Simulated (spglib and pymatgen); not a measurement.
```cif
data_Cl3K2Na
_chemical_formula_sum 'K2 Na1 Cl3'
_space_group_name_H-M_alt 'P-3m1'
_space_group_IT_number 164
_space_group_name_Hall '-P 3 2"'
_cell_length_a 4.27397
_cell_length_b 4.27397
_cell_length_c 10.57067
_cell_angle_alpha 90.000
_cell_angle_beta 90.000
_cell_angle_gamma 120.000
loop_
_atom_site_label
_atom_site_type_symbol
_atom_site_symmetry_multiplicity
_atom_site_Wyckoff_symbol
_atom_site_fract_x
_atom_site_fract_y
_atom_site_fract_z
_atom_site_occupancy
K1 K 2 d 0.66667 0.33333 0.32098 1
Na1 Na 1 a 0.00000 0.00000 0.00000 1
Cl1 Cl 2 d 0.33333 0.66667 0.14299 1
Cl2 Cl 1 b 0.00000 0.00000 0.50000 1
```

Do the factor-group analysis of the Γ-point phonons.

Point group -3m, 6 atoms in the primitive cell, 18 modes. Γ = 2A1g + 2Eg + 4A2u + 4Eu. Acoustic: A2u + Eu. IR active: 3A2u + 3Eu. Raman active: 2A1g + 2Eg. Silent: none. (Labels as in phonopy's character tables, standard setting.)

Coordinates from mp-1223818 of the Materials Project (computed, not measured). Analysis: spglib and pymatgen, 0.01 Å.
